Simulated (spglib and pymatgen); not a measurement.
K$_{3}$ClO: monoclinic, a = 5.1439 Å, b = 5.1368 Å, c = 5.1467 Å, α = 90.00°, β = 90.46°, γ = 90.00°.

Problem. Give the spacings of the planes (232) and (322) and the angle between them.

Solution. d(232) = 1.244 Å, d(322) = 1.244 Å, angle between normals 19.7°; both lie in the zone [2 2 -5].

Problem. Compute d for (-1 -1 2) and (-2 2 3) and their interplanar angle.

Solution. d(-1 -1 2) = 2.106 Å, d(-2 2 3) = 1.251 Å, angle between normals 53.8°; both lie in the zone [-7 -1 -4].

Problem. Compute d for (2 -1 -1) and (2 -1 2) and their interplanar angle.

Solution. d(2 -1 -1) = 2.105 Å, d(2 -1 2) = 1.709 Å, angle between normals 65.8°; both lie in the zone [-1 -2 0].

The structure is the DFT-relaxed one (GGA, GGA+U or r2SCAN) of Materials Project entry mp-1223812. By spglib and pymatgen, symprec 0.01 Å.
